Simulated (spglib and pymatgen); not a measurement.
Film: LaMgCu, P-62m (No. 189), a = b = 7.8366 Å, c = 4.0247 Å, α = β = 90.00°, γ = 120.00°.

Substrate: Ge, Fd-3m, origin choice 1 (No. 227), a = b = c = 5.6749 Å, α = β = γ = 90.00°; face (111).

Problem. How well do low-index faces of LaMgCu match Ge (111)? Give a small common cell within about 3 % in length and 1 % in angle.

Solution. One answer among several that fit: lattice matching after Zur and McGill, cells up to 250 Å², about 3 % in length and 1 % in angle, strain as put on the film; geometry alone, chemistry at the interface ignored.

```
film face  film meshes  substrate meshes  area (Å²)  side 1 (Å)  side 2 (Å)  angle (°)  strain 1 (%)  strain 2 (%)
---------  -----------  ----------------  ---------  ----------  ----------  ---------  ------------  ------------
(001)                1                 4       55.8        8.03        8.03       60.0          +2.4          +2.4
(100)                7                16      223.1        4.01       55.60       90.0          -0.3          +1.4
(110)                1                 4       55.8        4.01       13.90       90.0          -0.3          +2.4
(101)             none                 –          –           –           –          –             –             –
```

Ge: Structure: Materials Project mp-32, relaxed with DFT.

The structure is the DFT-relaxed one (GGA, GGA+U or r2SCAN) of Materials Project entry mp-1206944. Worked out with spglib and pymatgen to 0.01 Å.
